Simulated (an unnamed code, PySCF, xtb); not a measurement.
Process, species as SMILES: NC1CCCCC1 + 7 C (CH4) → 6 CC (C2H6) + CN (CH5N)
Each molecule is optimised on its own at B3LYP-D3(BJ)/def2-TZVP (unnamed code), one conformer each, not searched for the lowest.

Wanted: bond separation energy (enthalpy at 298 K, with B3LYP-D3(BJ) rigid-rotor harmonic-oscillator terms from PySCF), in kJ/mol. Cores are frozen in the correlated levels unless marked. Spin-orbit coupling is left out. Non-relativistic unless marked X2C. CBS marks a two-point X^-3 extrapolation of the correlation energy; Hartree-Fock from the larger set. [CCSD(T)-MP2]/basis is that difference in the basis named.

| level | program | bond separation energy (kJ/mol) |
|---|---|---|
| GFN2-xTB | xtb | 93.8 |
| HF/cc-pVDZ | unnamed code | 57.9 |
| HF/cc-pwCVTZ | unnamed code | 59.8 |
| RI-HF/cc-pVQZ | unnamed code | 59.3 |

### Question
Estimate the value at RI-MP2/CBS(cc-pVTZ,cc-pVQZ)+[CCSD(T)-MP2]/cc-pVTZ as computed with the unnamed code.

### Answer
97.3 kJ/mol, so RI-HF/cc-pVQZ differs from it by -38.0 kJ/mol.
